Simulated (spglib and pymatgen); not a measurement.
## K$_{2}$Ta$_{4}$O$_{11}$ in R-3c

```cif
data_K12O66Ta24
_chemical_formula_sum 'K12 Ta24 O66'
_space_group_name_H-M_alt 'R-3c :H'
_space_group_IT_number 167
_space_group_name_Hall '-R 3 2"c'
_cell_length_a 6.29251
_cell_length_b 6.29251
_cell_length_c 37.00303
_cell_angle_alpha 90.000
_cell_angle_beta 90.000
_cell_angle_gamma 120.000
loop_
_atom_site_label
_atom_site_type_symbol
_atom_site_symmetry_multiplicity
_atom_site_Wyckoff_symbol
_atom_site_fract_x
_atom_site_fract_y
_atom_site_fract_z
_atom_site_occupancy
K1 K 12 c 0.00000 0.00000 0.17400 1
Ta1 Ta 6 b 0.00000 0.00000 0.00000 1
Ta2 Ta 18 e 0.36523 0.36523 0.25000 1
O1 O 36 f 0.03799 0.27144 0.03160 1
O2 O 12 c 0.00000 0.00000 0.09361 1
O3 O 18 e 0.24518 0.24517 0.75000 1
```

Problem. Decompose the zone-centre vibrations into irreducible representations and say which are IR or Raman active.

Solution. Point group -3m, 34 atoms in the primitive cell, 102 modes. Γ = 7A1g + 9A2g + 16Eg + 8A1u + 10A2u + 18Eu. Acoustic: A2u + Eu. IR active: 9A2u + 17Eu. Raman active: 7A1g + 16Eg. Silent: 9A2g + 8A1u. (Labels as in phonopy's character tables, standard setting.)

The structure is the DFT-relaxed one (GGA, GGA+U or r2SCAN) of Materials Project entry mp-1195471. (spglib and pymatgen; tolerance 0.01 Å.)
